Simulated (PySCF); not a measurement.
SMILES C=C[SiH2]C=C (C₄H₈Si), singlet (B3LYP/def2-SVP optimised geometry):

```
13

Si    -1.601    -0.352     0.000
C     -2.293    -1.213    -1.520
C     -3.076    -0.617    -2.432
C      0.277    -0.352     0.000
C      1.030    -0.927     0.949
H     -2.126     1.048     0.000
H     -2.049    -1.048     1.246
H     -2.035    -2.270    -1.678
H     -3.459    -1.150    -3.311
H     -3.373     0.434    -2.341
H      0.794     0.144    -0.834
H      2.126    -0.911     0.915
H      0.585    -1.440     1.810
```

Calculation: B3LYP/def2-TZVP run with PySCF 2.14.0.

**Question.** What are the frontier orbital energies and the dipole moment?

**Answer.** HOMO-2 -8.62 eV, HOMO-1 -7.74 eV, HOMO -7.55 eV, LUMO -0.93 eV, LUMO+1 -0.40 eV; dipole moment 0.69 D.

On the same geometry PySCF with PBE/def2-TZVP gives HOMO-2 -7.49 eV, HOMO-1 -6.84 eV, HOMO -6.68 eV, LUMO -1.71 eV, LUMO+1 -1.22 eV; dipole moment 0.72 D.

Meta-Löwdin charges at B3LYP/def2-TZVP: Si1 0.65, C2 -0.35, C3 -0.21, C4 -0.35, C5 -0.21, H6 -0.11, H7 -0.11, H8 0.12, H9 0.12, H10 0.11, H11 0.12, H12 0.12, H13 0.11.
